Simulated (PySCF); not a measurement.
Gas-phase reaction: SnH2Cl2 + 4 H + SnF4 = 2 SnH3Cl + 4 F

Energies from PySCF, thermal terms from the rigid-rotor harmonic-oscillator model, ideal gas at 1 bar. † marks an energy on the PBE0/def2-TZVP geometry and frequencies. MP2 and CCSD(T) freeze the core. Open shells (unrestricted): H (multiplicity 2), F (multiplicity 2, electronic degeneracy 6); the rest are closed-shell singlets. Spin-orbit splitting is ignored; it lowers the true energy and changes the entropy of F. Sn: scalar-relativistic def2 core potential, no spin-orbit coupling. SnH2Cl2, SnH3Cl: computed as isolated molecules; such fragments, hydroxides, amides, oligomers or adducts are transient or little studied in the gas. MP2 isn't extrapolated to the basis-set limit; its ΔH°(298 K) is 725.8 kJ in def2-SVP and 781.7 kJ in def2-TZVPP. CCSD(T) isn't extrapolated to the basis-set limit; its ΔH°(298 K) is 553.3 kJ in def2-SVP and 614.8 kJ in def2-TZVPP. The harmonic model lacks anharmonicity and excited electronic states, which grow with temperature; levels with a mode under 35 cm⁻¹ are left out. Soft modes under 120 cm⁻¹ make the harmonic entropy rough for SnH2Cl2.

ΔH° and ΔS° at 298 K: BLYP/def2-TZVP† 693 kJ, 96 J/K; CCSD(T)/def2-SVP† 553 kJ, 96 J/K; M06-2X/def2-TZVP† 716 kJ, 96 J/K; MP2/def2-SVP† 726 kJ, 96 J/K.

With the heat capacities included, give log10 K (1 bar) at 800, 1000, 1200, 1400, 1800 K from BLYP/def2-TZVP†, CCSD(T)/def2-SVP†, M06-2X/def2-TZVP†, MP2/def2-SVP†.


```tsv
T (K)	BLYP/def2-TZVP†	CCSD(T)/def2-SVP†	M06-2X/def2-TZVP†	MP2/def2-SVP†
800	-40.8	-31.7	-42.3	-43.0
1000	-32.0	-24.7	-33.2	-33.8
1200	-26.2	-20.1	-27.2	-27.6
1400	-22.0	-16.8	-22.9	-23.2
1800	-16.5	-12.4	-17.1	-17.4
```
